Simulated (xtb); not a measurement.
C3H12BN, charge -1, doublet, at the geometry of the source list (a state made from the parent by changing its charge; the spin is typed, not shown lowest); GFN2-xTB (xtb).

A correct input:

xtb was given this input:
```
$ xtb mol.xyz --gfn 2 --chrg -1 --uhf 1 --json

# file mol.xyz
17

B      0.73750000     1.03520000     0.98470000
H      1.90450000     0.92400000     0.77220000
H      0.32390000     2.11630000     0.70250000
H      0.44290000     0.70950000     2.09220000
C      0.28370000     0.31700000    -1.41040000
N     -0.02000000    -0.02810000    -0.02680000
C     -1.46080000     0.04080000     0.18640000
C      0.44840000    -1.38070000     0.25100000
H     -0.19710000    -0.37960000    -2.10670000
H      1.36090000     0.29130000    -1.56150000
H     -0.06310000     1.32760000    -1.61550000
H     -1.68590000    -0.21350000     1.22000000
H     -1.99290000    -0.64740000    -0.48030000
H     -1.80510000     1.05680000     0.00480000
H     -0.04610000    -2.11190000    -0.39860000
H      1.52390000    -1.43000000     0.09490000
H      0.24530000    -1.62730000     1.29110000
```

It converges to -16.59816 Eh.

Edit:
```diff
 # file mol.xyz
-17
+16
-H      0.32390000     2.11630000     0.70250000
```

**Question.** What does the program do after this edit?

**Answer.** The line of atom 3 (H) was lost. The run ends without an error, but with the wrong result: -16.11320 Eh against -16.59816 Eh for the correct input (304.3 kcal/mol). Signs: gap 1.77 eV in place of 1.51 eV; gradient norm 0.130 Eh/bohr in place of 0.309 Eh/bohr.

Edit:
```diff
-H     -0.06310000     1.32760000    -1.61550000
+H    -0.06310000    1.32760000
```

**Question.** Predict the outcome of the edited job.

**Answer.** The z coordinate of atom 11 was lost. The program stops before any SCF cycle: `-1- Error: Could not parse coordinates from xyz file`.

Edit:
```diff
-B      0.73750000     1.03520000     0.98470000
-H      1.90450000     0.92400000     0.77220000
-H      0.32390000     2.11630000     0.70250000
-H      0.44290000     0.70950000     2.09220000
-C      0.28370000     0.31700000    -1.41040000
-N     -0.02000000    -0.02810000    -0.02680000
-C     -1.46080000     0.04080000     0.18640000
-C      0.44840000    -1.38070000     0.25100000
-H     -0.19710000    -0.37960000    -2.10670000
-H      1.36090000     0.29130000    -1.56150000
-H     -0.06310000     1.32760000    -1.61550000
-H     -1.68590000    -0.21350000     1.22000000
-H     -1.99290000    -0.64740000    -0.48030000
-H     -1.80510000     1.05680000     0.00480000
-H     -0.04610000    -2.11190000    -0.39860000
-H      1.52390000    -1.43000000     0.09490000
-H      0.24530000    -1.62730000     1.29110000
+B     1.39367302    1.95624448    1.86081331
+H     3.59898340    1.74610694    1.45924651
+H     0.61208229    3.99922740    1.32753260
+H     0.83695970    1.34076069    3.95368500
+C     0.53611530    0.59904318   -2.66526973
+N    -0.03779452   -0.05310130   -0.05064466
+C    -2.76051192    0.07710083    0.35224495
+C     0.84735319   -2.60914486    0.47432126
+H    -0.37246502   -0.71734004   -3.98108603
+H     2.57172828    0.55047722   -2.95080734
+H    -0.11924172    2.50880040   -3.05285255
+H    -3.18588927   -0.40345653    2.30546587
+H    -3.76603519   -1.22340869   -0.90763546
+H    -3.41114463    1.99706257    0.00907069
+H    -0.08711637   -3.99091260   -0.75324483
+H     2.87975364   -2.70230836    0.17933501
+H     0.46354982   -3.07515132    2.43982540
```

**Question.** What does the program do after this edit?

**Answer.** Coordinates in bohr were typed where the program reads ångström. The run doesn't converge: `-1- scf: Self consistent charge iterator did not converge`.

Edit:
```diff
-$ xtb mol.xyz --gfn 2 --chrg -1 --uhf 1 --json
+$ xtb mol.xyz --gfn 2 --chrg -1 --uhf 1 --charge=0 --json
```

**Question.** Predict the outcome of the edited job.

**Answer.** An option is misspelt. The program ignores the option; the run is otherwise unchanged.
